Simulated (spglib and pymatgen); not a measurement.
**Zr(MoO₄)₂ in P-3m1**

Space group P-3m1 (No. 164); a = b = 5.8798 Å, c = 6.0120 Å, α = β = 90.00°, γ = 120.00°

| atom | site | symmetry | x | y | z |
|---|---|---|---|---|---|
| Zr | 1a | -3m. | 0.0000 | 0.0000 | 0.0000 |
| Mo | 2d | 3m. | 0.3333 | 0.6667 | 0.2950 |
| O | 2d | 3m. | 0.6667 | 0.3333 | 0.4227 |
| O | 6i | .m. | 0.1677 | 0.3354 | 0.1974 |

**Question.** Describe the stacking of atomic layers parallel to (100) and the surface mesh of an ideal cut.

**Answer.** Surface mesh 5.880 Å × 6.012 Å, angle 90.0°, area 35.35 Å². The stacking repeats (up to a lateral shift) every 5.092 Å. Layers (atoms within 0.1 Å grouped), per mesh:

```tsv
layer	height (Å)	atoms	formal charge	gap to next (Å)
1	0.01	O2 Mo	+2	0.85
2	0.85	O2	-4	0.85
3	1.71	Zr	+4	0.85
4	2.56	O2	-4	0.85
5	3.41	Mo O2	+2	1.69
```

With formal charges Zr +4, Mo +6, O -2: the layers are charged, but a repeat unit that starts at layer 1 has no dipole, Tasker type II (non-polar for that cut).

Structure: Materials Project mp-510456, relaxed with DFT. Analysis: spglib and pymatgen, 0.01 Å.
